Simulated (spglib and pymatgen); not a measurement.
## Ti4AlGe7 in I-4m2

Space group I-4m2 (No. 119); a = b = 3.6994 Å, c = 28.3495 Å, α = β = γ = 90.00°

```tsv
atom	site	symmetry	x	y	z
Ti	4e	2mm.	0.0000	0.0000	0.1747
Ti	4f	2mm.	0.5000	0.0000	0.0729
Al	2d	-4m2	0.5000	0.0000	0.2500
Ge	4e	2mm.	0.0000	0.0000	0.3412
Ge	4f	2mm.	0.0000	0.5000	0.0936
Ge	2b	-4m2	0.0000	0.0000	0.5000
Ge	2c	-4m2	0.0000	0.5000	0.2500
Ge	2a	-4m2	0.0000	0.0000	0.0000
```

Question: Decompose the zone-centre vibrations into irreducible representations and say which are IR or Raman active.

Answer: Point group -42m, 12 atoms in the primitive cell, 36 modes. Γ = 4A1 + 8B2 + 12E. Acoustic: B2 + E. IR active: 7B2 + 11E. Raman active: 4A1 + 7B2 + 11E. Silent: none. (Labels as in phonopy's character tables, standard setting.)

The structure is the DFT-relaxed one (GGA, GGA+U or r2SCAN) of Materials Project entry mp-1217144. By spglib and pymatgen, symprec 0.01 Å.
